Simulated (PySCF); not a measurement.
Gas-phase reaction: CuH → Cu + H

Computed with PySCF and rigid-rotor harmonic-oscillator thermochemistry at 1 bar. † marks an energy on the PBE0/def2-TZVP geometry and frequencies. CCSD(T) freezes the core. Open shells (unrestricted): Cu (multiplicity 2), H (multiplicity 2); the rest are closed-shell singlets. Cu: all electrons, no relativistic terms. CCSD(T) isn't extrapolated to the basis-set limit. Warning, large T1 diagnostic: CuH (CCSD(T)/def2-TZVPP†).

BLYP/def2-TZVP† gives ΔH°(298 K) = 262 kJ.

Problem. What do M06-2X/def2-TZVP†, ωB97M-V/def2-TZVP†, CCSD(T)/def2-TZVPP† give?

Solution. M06-2X/def2-TZVP†: 217 kJ; ωB97M-V/def2-TZVP†: 260 kJ; CCSD(T)/def2-TZVPP†: 252 kJ. For scale, ΔH°(298 K) is 262 kJ at this level, 260 kJ at ωB97M-V/def2-TZVP†, and runs from 120 to 656 kJ over the 20 levels computed.
